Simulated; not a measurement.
Space group Pm-3m (No. 221); a = 3.352 Å, b = 3.352 Å, c = 3.352 Å, α = 90.00°, β = 90.00°, γ = 90.00°

| atom | site | symmetry | x | y | z |
|---|---|---|---|---|---|
| Zn | 1a | m-3m | 0.0000 | 0.0000 | 0.0000 |
| Se | 1b | m-3m | 0.5000 | 0.5000 | 0.5000 |

In a 2×2×2 supercell of the conventional cell, repeated periodically, the Zn atom at (0.0000, 0.0000, 0.0000) of the first cell is removed; no atom relaxes.

### Question
What space group results, and how do the sites split?

### Answer
Cubic, point group m-3m (order 48, from 48), Pearson symbol cP15. (No energy is implied.) Sites in one of the equivalent settings:

Space group Pm-3m (No. 221); a = b = c = 6.704 Å, α = β = γ = 90.00°

```csv
atom,site,symmetry,x,y,z
Zn,3d,4/mm.m,0.0000,0.0000,0.5000
Zn,3c,4/mm.m,0.0000,0.5000,0.5000
Zn,1b,m-3m,0.5000,0.5000,0.5000
Se,8g,.3m,0.2500,0.2500,0.2500
```

The structure was relaxed: PBE, not spin-polarised, no dispersion term. This is a model phase: the elements were set into a structure type, and it need not exist. By spglib and pymatgen, symprec 0.01 Å.
